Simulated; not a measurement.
Species: sum formula SiNHCl3 (charge -1, singlet). It need not be the lowest isomer of its formula. Whether it binds its extra electron was not tested at this geometry. SMILES: Cl[Si](Cl)(Cl)[NH-]
Coordinates optimised at B3LYP-D3(BJ)/def2-TZVP:
```
Si
N 1 1.6095
H 2 1.0130 1 117.20
Cl 1 2.1015 2 111.05 3 -180.00
Cl 1 2.1457 2 119.96 3 61.39
Cl 1 2.1457 2 119.96 3 -61.39
```
Charge -1, spin multiplicity 1.

Parts of the frozen-core correlation energy in cc-pV(D+d)Z (hartree). Frozen orbitals: 21; correlated occupied orbitals by spin: 16 and 16; virtual: 74 and 74. No spin-orbit coupling. Non-relativistic.

```json
[
 {"term": "reference (HF)", "value": "-1722.68297"},
 {"term": "MP2 opposite-spin", "value": "-0.49174"},
 {"term": "MP2 same-spin", "value": "-0.18622"},
 {"term": "CCSD correlation", "value": "-0.72117"},
 {"term": "(T)", "value": "-0.01979"},
 {"term": "T1 diagnostic", "value": "0.011"},
 {"term": "largest doubles amplitude", "value": "0.046"}
]
```
